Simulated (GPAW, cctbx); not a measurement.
## By hand: from a DFT structure factor to an extinction distance in Mg3CdO4

Mg3CdO4, Pm-3m (no. 221), a = 4.4358 Å, b = 4.4358 Å, c = 4.4358 Å, α = 90.00°, β = 90.00°, γ = 90.00°.

```
atom  mult.    x    y    z
 Cd1      1    0    0    0
 Mg1      3    0  1/2  1/2
  O1      3  1/2    0    0
  O2      1  1/2  1/2  1/2
```

The cell is our own: ordered rocksalt alloy in the eight-atom cube, 1 of 4 Mg sites given to Cd.

A DFT run (GPAW, PBE, 600 eV, 5×5×5 k-points, Fermi–Dirac width 0.02 eV) gives the static X-ray structure factor of 111 as 41.487 e for the conventional cell; superposed free atoms give 42.898 e. **Problem.** Find the Fourier component V of the crystal potential and the two-beam extinction distance at 120 kV in both cases.

## 1. Geometry

The cell volume is Ω = 87.28 Å³ and d(111) = 2.5610 Å, so g = 1/d = 0.3905 Å⁻¹.

## 2. The nuclei

Electrons feel nuclei as well as electrons, so the nuclear charges are summed with the same phases.

Phase sums Σ exp(2πi h·x), turned so that the total is real and positive: Cd +1.000, Mg +3.000, O -4.000. Then F_Z = 48 × (+1.000) + 12 × (+3.000) + 8 × (-4.000) = 52.00 e. The electron term has the same sign for this reflection.

## 3. Mott–Bethe

Poisson's equation, term by term, gives V = (e/4πε₀)(F_Z − F)/(πΩg²), with e/4πε₀ = 14.3996 V Å.

The prefactor is 14.3996 × 2.5610²/(π × 87.28) = 0.34442 V per electron. Free atoms: (52.00 − 42.898) × 0.34442 = 3.135 V. Crystal: (52.00 − 41.487) × 0.34442 = 3.621 V. F changes by -3.29 % and V by +15.5 %: the same 1.41 e is measured against F_Z − F = 9.1 e in place of F = 42.9 e.

## 4. Extinction distance

In the two-beam case ξ = 1/(λU) with U = 2γm₀eV/h², that is ξ = 150.41 V Å²/(γλV).

At 120 kV, λ = 0.03349 Å and γ = 1.2348. Free atoms: ξ = 1160 Å. Crystal: ξ = 1004 Å. The thickness fringes go as sin²(πt/ξ), so the two patterns slip by a quarter of a period when t|1/ξ₁ − 1/ξ₀| = 1/4, at t ≈ 187 nm. Thermal motion, absorption and many-beam coupling, left out here, change a real pattern.

## 5. Answer

V(111) is 3.62 V against 3.13 V, and ξ is 1004 against 1160 Å. Limits: static atoms, two beams.

Run times and hardware (Mg3CdO4), on shared hosts:

| program | run | level | atoms | k-mesh | cutoff | hardware | wall time |
| --- | --- | --- | --- | --- | --- | --- | --- |
| GPAW | relaxation | PBE | 8 | 5×5×5 | 900 eV | 4 MPI ranks of Intel Xeon Platinum 8375C at 2.90GHz (Ice Lake) | 30 s |
| GPAW | SCF and density | PBE | 8 | 5×5×5 | 600 eV | 4 MPI ranks of Intel Xeon Platinum 8375C at 2.90GHz (Ice Lake) | 14 s |
| cctbx | structure factors | – | – | – | – | 1 thread of Intel Xeon Platinum 8375C at 2.90GHz (Ice Lake) | 0.25 s |

Each time is that of one step. Some steps read the files of earlier runs, which need not all be listed here.

[Outputs are excerpts: Python notices, other lines and further rows are left out; steps that failed or that the build refused (PBEsol, TPSS) are not shown.]

[Logs are printed without paths, hosts, clocks, repeated set-up lines and the standing remarks that a program may print on its own settings, such as how far it seeks lower states.]
